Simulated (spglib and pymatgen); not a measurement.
An unreduced description of a crystal follows.

```
Na3TiF6
1.0
    5.50087    -5.68622     0.00000
    5.35028     0.00000    -7.95414
    0.15059     0.00000     7.95414
F Na Ti
12 6 2
Direct
  0.50322   0.57662   0.30959
  0.89268   0.51584   0.46038
  0.15208   0.33316   0.95637
  0.65208   0.92776   0.16073
  0.00322   0.98202   0.10523
  0.39268   0.26388   0.17552
  0.26262   0.64590   0.09044
  0.60852   0.00327   0.60335
  0.04678   0.90651   0.66261
  0.76262   0.39394   0.80558
  0.54678   0.56501   0.66509
  0.10852   0.34477   0.60087
  0.82765   0.45489   0.13298
  0.38817   0.90900   0.34522
  0.88817   0.87974   0.29970
  0.76713   0.03004   0.96626
  0.26713   0.00078   0.92074
  0.32765   0.45489   0.63298
  0.32765   0.45489   0.13298
  0.82765   0.45489   0.63298
```

**Question.** Determine the space group and list the independent atoms.

**Answer.** Monoclinic, point group 2/m, Pearson symbol mP20; the primitive cell holds 20 atoms. Sites, in one of the equivalent choices of origin:

Space group P2₁/c (No. 14); a = 5.5009 Å, b = 5.6862 Å, c = 9.5861 Å, α = γ = 90.00°, β = 123.93°

| atom | site | symmetry | x | y | z |
|---|---|---|---|---|---|
| Na | 2d | -1 | 0.5000 | 0.0000 | 0.5000 |
| Na | 4e | 1 | 0.7272 | 0.0605 | 0.2419 |
| Ti | 2a | -1 | 0.0000 | 0.0000 | 0.0000 |
| F | 4e | 1 | 0.2488 | 0.2809 | 0.0780 |
| F | 4e | 1 | 0.1076 | 0.9350 | 0.2335 |
| F | 4e | 1 | 0.3522 | 0.8244 | 0.0549 |

The structure is the DFT-relaxed one (GGA, GGA+U or r2SCAN) of Materials Project entry mp-1210257. (spglib and pymatgen; tolerance 0.01 Å.)
